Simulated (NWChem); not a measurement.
System: CH₃ClSZn; SMILES C[S][Zn][Cl]

```xyz
7

Zn     0.1773    -0.3403     0.0000
Cl    -0.1850    -2.4187     0.0000
S      0.5674     1.7919     0.0000
C     -1.1364     2.4602     0.0000
H     -1.6984     2.1710    -0.8987
H     -1.0345     3.5545     0.0000
H     -1.6984     2.1710     0.8987
```
Atoms are numbered in this order, from 1.

All runs: NWChem. Coordinates come from a PBE0/def2-SVP optimisation. Total energies compare along this basis series because the functional is fixed.

| level | basis functions | energy (Ha) | highest occupied level (eV) | orbital gap (eV) | dipole (D) |
|---|---|---|---|---|---|
| Hartree-Fock/pcseg-1 | 96 | -2674.2360 | -9.84 | 11.36 | 2.09 |
| Hartree-Fock/aug-pcseg-1 | 151 | -2674.2488 | -9.78 | ? | ? |
| Hartree-Fock/pcseg-2 | 196 | -2674.5882 | -9.76 | 11.41 | 2.09 |
| Hartree-Fock/STO-3G | 44 | -2644.2417 | -4.91 | 9.48 | 2.49 |
| Hartree-Fock/def2-SVP | 96 | -2673.9921 | -9.62 | 11.27 | 1.95 |

**Question.** Complete the blanks.

**Answer.** 
- Hartree-Fock/aug-pcseg-1, orbital gap (eV): 10.31
- Hartree-Fock/aug-pcseg-1, dipole (D): 2.04
